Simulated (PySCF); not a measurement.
Gas-phase reaction: 3 SnH2Cl2 = SnCl4 + 4 H + 2 SnHCl

Method: PySCF energies plus ideal-gas RRHO corrections (1 bar). † marks an energy on the PBE0/def2-TZVP geometry and frequencies; other levels use their own. CCSD(T) freezes the core. Open shells (unrestricted): H (multiplicity 2); the rest are closed-shell singlets. Sn: scalar-relativistic def2 core potential, no spin-orbit coupling. SnH2Cl2, SnHCl: computed as isolated molecules; such fragments, hydroxides, amides, oligomers or adducts are transient or little studied in the gas. CCSD(T) isn't extrapolated to the basis-set limit.

```csv
level,"ΔH°(298 K), kJ"
BLYP/def2-TZVP†,879
CCSD(T)/def2-SVP†,923
CCSD(T)/def2-TZVPP†,964
M06-2X/def2-TZVP†,945
PBE/def2-TZVP†,?
PBE0/def2-QZVP†,?
PBE0/def2-TZVP,?
r2SCAN/def2-TZVP†,947
LDA/def2-TZVP†,1039
ωB97M-V/def2-TZVP†,959
ωB97X-V/def2-TZVP†,?
```

### Question
What belongs in the gaps?

### Answer

- PBE/def2-TZVP†, ΔH°(298 K), kJ: 893
- PBE0/def2-QZVP†, ΔH°(298 K), kJ: 929
- PBE0/def2-TZVP, ΔH°(298 K), kJ: 926
- ωB97X-V/def2-TZVP†, ΔH°(298 K), kJ: 974
